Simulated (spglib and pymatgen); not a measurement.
Space group R-3m, hexagonal axes (No. 166); a = 3.321 Å, b = 3.321 Å, c = 18.009 Å, α = 90.00°, β = 90.00°, γ = 120.00°

| atom | site | symmetry | x | y | z |
|---|---|---|---|---|---|
| Mg | 6c | 3m | 0.0000 | 0.0000 | 0.2228 |
| N | 3b | -3m | 0.0000 | 0.0000 | 0.5000 |
| Cl | 3a | -3m | 0.0000 | 0.0000 | 0.0000 |

Q: List all atoms of the conventional cell.

A: 12 atoms, in fractional coordinates:

| atom | x | y | z |
|---|---|---|---|
| Mg | 0.0000 | 0.0000 | 0.2228 |
| Mg | 0.0000 | 0.0000 | 0.7772 |
| Mg | 0.3333 | 0.6667 | 0.4439 |
| Mg | 0.3333 | 0.6667 | 0.8895 |
| Mg | 0.6667 | 0.3333 | 0.1105 |
| Mg | 0.6667 | 0.3333 | 0.5561 |
| N | 0.0000 | 0.0000 | 0.5000 |
| N | 0.3333 | 0.6667 | 0.1667 |
| N | 0.6667 | 0.3333 | 0.8333 |
| Cl | 0.0000 | 0.0000 | 0.0000 |
| Cl | 0.3333 | 0.6667 | 0.6667 |
| Cl | 0.6667 | 0.3333 | 0.3333 |

Coordinates from mp-2647007 of the Materials Project (computed, not measured). Analysis: spglib and pymatgen, 0.01 Å.
